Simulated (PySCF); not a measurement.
Gas-phase reaction: 4 SiO(OH)2 = 2 SiH + 5 O + Si2O(OH)6

Method: PySCF energies (xtb for GFN2) plus ideal-gas RRHO corrections (1 bar). † marks an energy on the PBE0/def2-TZVP geometry and frequencies; other levels use their own. CCSD(T) freezes the core. 6-31G* has spherical d functions here. Open shells (unrestricted): SiH (multiplicity 2), O (multiplicity 3); the rest are closed-shell singlets. GFN2 has no spin-polarisation term. Spin-orbit splitting is ignored; it lowers the true energy and changes the entropy of SiH, O. B3LYP is the form with VWN-RPA correlation. SiO(OH)2, Si2O(OH)6: computed as isolated molecules; such fragments, hydroxides, amides, oligomers or adducts are transient or little studied in the gas. CCSD(T) isn't extrapolated to the basis-set limit.

| level | ΔH°(298 K), kJ |
|---|---|
| B3LYP/6-31G* | 2504 |
| B3LYP/def2-TZVP† | 2687 |
| CCSD(T)/def2-SVP† | (withheld) |
| GFN2-xTB | (withheld) |
| PBE/def2-SVP | 2766 |
| PBE/def2-TZVP† | (withheld) |
| PBE0/def2-SVP† | 2511 |
| PBE0/def2-TZVP | (withheld) |
| ωB97M-V/def2-TZVP† | 2721 |

Task: Some entries are withheld; supply them.

Result: 
- CCSD(T)/def2-SVP†, ΔH°(298 K), kJ: 2320
- GFN2-xTB, ΔH°(298 K), kJ: 4963
- PBE/def2-TZVP†, ΔH°(298 K), kJ: 2889
- PBE0/def2-TZVP, ΔH°(298 K), kJ: 2663
